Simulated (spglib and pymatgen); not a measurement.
```cif
data_Pr4S12Yb4
_chemical_formula_sum 'Yb4 Pr4 S12'
_space_group_name_H-M_alt 'Cmcm'
_space_group_IT_number 63
_space_group_name_Hall '-C 2c 2'
_cell_length_a 4.00770
_cell_length_b 13.91372
_cell_length_c 8.87675
_cell_angle_alpha 90.000
_cell_angle_beta 90.000
_cell_angle_gamma 90.000
loop_
_atom_site_label
_atom_site_type_symbol
_atom_site_symmetry_multiplicity
_atom_site_Wyckoff_symbol
_atom_site_fract_x
_atom_site_fract_y
_atom_site_fract_z
_atom_site_occupancy
Yb1 Yb 4 a 0.00000 0.00000 0.00000 1
Pr1 Pr 4 c 0.00000 0.74765 0.25000 1
S1 S 8 f 0.00000 0.36162 0.08410 1
S2 S 4 c 0.00000 0.10825 0.25000 1
```

Question: Describe the stacking of atomic layers parallel to (001) and the surface mesh of an ideal cut.

Answer: Surface mesh 4.008 Å × 7.240 Å, angle 106.1°, area 27.88 Å². The stacking repeats (up to a lateral shift) every 8.877 Å. Layers (atoms within 0.1 Å grouped), per mesh:

| layer | height (Å) | atoms | gap to next (Å) |
|---|---|---|---|
| 1 | 0.00 | S | 0.75 |
| 2 | 0.75 | Yb | 0.75 |
| 3 | 1.49 | S | 1.47 |
| 4 | 2.97 | Pr S | 1.47 |
| 5 | 4.44 | S | 0.75 |
| 6 | 5.18 | Yb | 0.75 |
| 7 | 5.93 | S | 1.47 |
| 8 | 7.40 | Pr S | 1.47 |

Coordinates from mp-1079995 of the Materials Project (computed, not measured). Worked out with spglib and pymatgen to 0.01 Å.
